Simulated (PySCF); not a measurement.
Gas-phase reaction: CF3 + CF2 → C2F5

Method: PySCF energies plus ideal-gas RRHO corrections (1 bar). † marks an energy on the PBE0/def2-TZVP geometry and frequencies; other levels use their own. Open shells (unrestricted): CF3 (multiplicity 2), C2F5 (multiplicity 2); the rest are closed-shell singlets. B3LYP is the form with VWN-RPA correlation. C2F5: computed as isolated molecules; such fragments, hydroxides, amides, oligomers or adducts are transient or little studied in the gas.

| level | ΔH°(298 K), kJ |
|---|---|
| B3LYP/def2-TZVP† | -223 |
| PBE/def2-SVP | -261 |
| PBE0/def2-QZVP† | (withheld) |
| PBE0/def2-SVP† | (withheld) |
| PBE0/def2-TZVP | -250 |

### Question
What belongs in the gaps?

### Answer

- PBE0/def2-QZVP†, ΔH°(298 K), kJ: -249
- PBE0/def2-SVP†, ΔH°(298 K), kJ: -273
